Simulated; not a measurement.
The compound is VOBr2 (P-1).

The structure is triclinic, space group P-1 (No. 2). The conventional cell has a = 3.604 Å, b = 3.667 Å, c = 7.033 Å, α = 75.12°, β = 75.70°, γ = 89.98°. Nearest to V lie 2 O at 1.80 Å and 4 Br at 2.55 Å. Nearest to Br lie 2 V at 2.55 Å. O has 2 V at 1.80 Å nearest. Farther neighbours and most contacts between anions are not listed.

```yaml
crystal:
  lattice:
    - [3.60393, 0.00000, 0.00000]
    - [0.00097, 3.66722, 0.00000]
    - [1.73736, 1.80534, 6.57121]
  atoms:
    - { symbol: V, position: [0.00000, 0.00000, 0.00000] }
    - { symbol: Br, position: [0.86998, 0.36732, 0.26933] }
    - { symbol: Br, position: [0.13002, 0.63268, 0.73067] }
    - { symbol: O, position: [0.50000, 0.00000, 0.00000] }
```

The cell and positions are those that the Materials Project relaxed with its own functionals (PBE, PBE+U or r2SCAN), kept fixed. The program's search for lower electronic states was switched off, so nothing shows that the state found is the lowest. PAW set soft_2, made with PBE.

A constrained-RPA run (non-magnetic LDA; V d, bands v1 to c4, 6×6×4 mesh, medium accuracy) builds 5 functions on bands 4.5 eV wide, with 1.0 electrons in the window. The bare on-site interaction is 14.4 eV and the bare J 0.46 eV.

Estimate U, U′ and J.

On the V d shell, U = 2.38 eV (17 % of the bare value), U′ = 1.69 eV, J = 0.33 eV.

The parent state is non-magnetic and the interaction static (zero frequency); U depends on the window and the orbitals, so it belongs to this model alone.

Measured cost: 18 min on 4 threads of Intel Xeon 6975P-C (Granite Rapids), shared host (SCF and constrained RPA, LDA, VBr2O, 4 atoms, k-mesh 6×6×4, cutoff 420 eV, screening k-mesh 6×6×4).

[Paths, hosts, dates, memory and timing lines, banners, echoed tables and standing remarks are left out of the program output.]

[Logs are printed without paths, hosts, clocks, repeated set-up lines and the standing remarks that a program may print on its own settings, such as how far it seeks lower states.]

[Runs of the session that timed out or met a known fault of the program may be left out.]

[Hosts, paths, dates, database ids (printed as entryN), source tags and the programs' standing remarks are cut or masked in the printed files.]
